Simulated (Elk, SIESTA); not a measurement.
A SIESTA input for a self-consistent single point of CaBr₂ (P1, 6 atoms in the cell) (DFT, LDA PW92, numerical atomic orbitals DZP, PseudoDojo LDA standard norm-conserving potentials (rewritten from UPF to PSML)):

```
# files in the folder: Ca.psml Br.psml (PseudoDojo LDA standard)
SystemName  CaBr2
SystemLabel siesta

NumberOfAtoms                6
NumberOfSpecies              2
%block ChemicalSpeciesLabel
  1 20 Ca
  2 35 Br
%endblock ChemicalSpeciesLabel
LatticeConstant              1.0 Ang
%block LatticeVectors
     6.808120000    0.000000000    0.000000000
     0.000000000    6.808120000    0.000000000
     0.000000000    0.000000000    4.379870000
%endblock LatticeVectors
AtomicCoordinatesFormat      Fractional
%block AtomicCoordinatesAndAtomicSpecies
     0.018195000    0.008230000    0.006938000  1
     0.499279000    0.491005000    0.510831000  1
     0.799443000    0.198181000    0.518308000  2
     0.198255000    0.807841000    0.497214000  2
     0.307894000    0.296388000   -0.024048000  2
     0.676935000    0.698355000   -0.009242000  2
%endblock AtomicCoordinatesAndAtomicSpecies

XC.functional                LDA
XC.authors                   PW92
PAO.BasisSize                DZP
PAO.EnergyShift              0.01 Ry
MeshCutoff                   300 Ry
%block kgrid.MonkhorstPack
    2   0   0  0.0
    0   2   0  0.0
    0   0   3  0.0
%endblock kgrid.MonkhorstPack
OccupationFunction           FD
ElectronicTemperature        10 K

MaxSCFIterations             150
SCF.Mixer.Method             Pulay
SCF.Mixer.Weight             0.25
SCF.Mixer.History            6
SCF.DM.Tolerance             1.0E-04
Diag.ParallelOverK           true
WriteForces                  true
Charge.Mulliken              end
```

Q: Write the same calculation as an input for Elk.

A: One input that does it (others would too):

```
tasks
  0

rgkmax
  8.0

gmaxvr
  14.0

nxoapwlo
  1

stype
  0

swidth
  0.0001

maxscl
  100

avec
   12.8654822236    0.0000000000    0.0000000000
    0.0000000000   12.8654822236    0.0000000000
    0.0000000000    0.0000000000    8.2767547615

sppath
  './'

atoms
  2
  'Ca.in'
  2
  0.0181950000  0.0082300000  0.0069380000    0.0 0.0 0.0
  0.4992790000  0.4910050000  0.5108310000    0.0 0.0 0.0
  'Br.in'
  4
  0.7994430000  0.1981810000  0.5183080000    0.0 0.0 0.0
  0.1982550000  0.8078410000  0.4972140000    0.0 0.0 0.0
  0.3078940000  0.2963880000  -0.0240480000    0.0 0.0 0.0
  0.6769350000  0.6983550000  -0.0092420000    0.0 0.0 0.0

ngridk
  2 2 3
```

Basis settings and potentials, where a program has them, do not carry over. This input uses DFT, LDA (PW92), all-electron FP-LAPW, Elk's shipped species files, LAPW+lo basis. LDA parametrisations can differ slightly between programs.

The starting cell comes from a database of computed structures (which also holds hypothetical and non-ambient phases and stackings), without a prior relaxation at this level. Its atoms were displaced at random from the sites of space group no. 136.
